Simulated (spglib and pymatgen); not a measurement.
# Ho(Ni₂P)₂ in P4₂/mnm

Space group P4₂/mnm (No. 136); a = b = 7.047 Å, c = 3.554 Å, α = β = γ = 90.00°

```
atom  site  symmetry       x       y       z
----  ----  --------  ------  ------  ------
Ho      2b      m.mm  0.0000  0.0000  0.5000
Ni      8i       m..  0.0841  0.3360  0.0000
P       4g      m.2m  0.2795  0.2795  0.5000
```

Problem. List all atoms of the conventional cell.

Solution. 14 atoms, in fractional coordinates:

| atom | x | y | z |
|---|---|---|---|
| Ho | 0.0000 | 0.0000 | 0.5000 |
| Ho | 0.5000 | 0.5000 | 0.0000 |
| Ni | 0.0841 | 0.3360 | 0.0000 |
| Ni | 0.1640 | 0.5841 | 0.5000 |
| Ni | 0.3360 | 0.0841 | 0.0000 |
| Ni | 0.4159 | 0.8360 | 0.5000 |
| Ni | 0.5841 | 0.1640 | 0.5000 |
| Ni | 0.6640 | 0.9159 | 0.0000 |
| Ni | 0.8360 | 0.4159 | 0.5000 |
| Ni | 0.9159 | 0.6640 | 0.0000 |
| P | 0.2205 | 0.7795 | 0.0000 |
| P | 0.2795 | 0.2795 | 0.5000 |
| P | 0.7205 | 0.7205 | 0.5000 |
| P | 0.7795 | 0.2205 | 0.0000 |

Coordinates from mp-1104221 of the Materials Project (computed, not measured). By spglib and pymatgen, symprec 0.01 Å.
